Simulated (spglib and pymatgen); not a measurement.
## K4Be3O5: a form to analyse

The cell below is in an arbitrary setting: basis, origin, orientation and order of atoms are not standard.

```cif
data_Be6K8O10
_chemical_formula_sum 'Be6 K8 O10'
_space_group_name_H-M_alt 'P 1'
_space_group_IT_number 1
_cell_length_a 10.81550
_cell_length_b 10.12951
_cell_length_c 6.28591
_cell_angle_alpha 77.689
_cell_angle_beta 66.655
_cell_angle_gamma 34.733
loop_
_space_group_symop_operation_xyz
  'x, y, z'
loop_
_atom_site_label
_atom_site_type_symbol
_atom_site_fract_x
_atom_site_fract_y
_atom_site_fract_z
_atom_site_occupancy
Be1 Be 0.29075 0.62461 0.83124 1
Be2 Be 0.57915 0.33621 0.54284 1
Be3 Be 0.24715 0.16821 0.37484 1
Be4 Be 0.86915 0.04621 0.25284 1
Be5 Be 0.53715 0.87821 0.08484 1
Be6 Be 0.82555 0.58981 0.79644 1
K1 K 0.78285 0.78791 0.35114 1
K2 K 0.30385 0.28591 0.79794 1
K3 K 0.64965 0.59131 0.49254 1
K4 K 0.81245 0.92851 0.82974 1
K5 K 0.00085 0.06991 0.63314 1
K6 K 0.46665 0.62311 0.13514 1
K7 K 0.33345 0.42651 0.27654 1
K8 K 0.11545 0.14451 0.99454 1
O1 O 0.29255 0.60461 0.59184 1
O2 O 0.03585 0.37951 0.58614 1
O3 O 0.43245 0.11141 0.16344 1
O4 O 0.54835 0.38521 0.81124 1
O5 O 0.56795 0.82921 0.81644 1
O6 O 0.78625 0.25761 0.30964 1
O7 O 0.33005 0.95681 0.31804 1
O8 O 0.08045 0.83491 0.04154 1
O9 O 0.68385 0.10301 0.46424 1
O10 O 0.82375 0.60981 0.03584 1
```

Determine the space group and list the independent atoms.

Monoclinic, point group 2/m, Pearson symbol mS48; the primitive cell holds 24 atoms. Sites, in one of the equivalent choices of origin:

Space group C2/c (No. 15); a = 10.2837 Å, b = 7.2316 Å, c = 10.7223 Å, α = 90.00°, β = 118.06°, γ = 90.00°

```tsv
atom	site	symmetry	x	y	z
K	8f	1	0.1663	0.3910	0.0946
K	8f	1	0.1729	0.0814	0.5756
Be	4e	2	0.0000	0.6890	0.2500
Be	4e	2	0.0000	0.2674	0.2500
Be	4e	2	0.0000	0.0210	0.7500
O	4e	2	0.0000	0.4777	0.2500
O	8f	1	0.4488	0.3231	0.1215
O	8f	1	0.1279	0.1377	0.2682
```

Structure: Materials Project mp-28158, relaxed with DFT. Analysis: spglib and pymatgen, 0.01 Å.
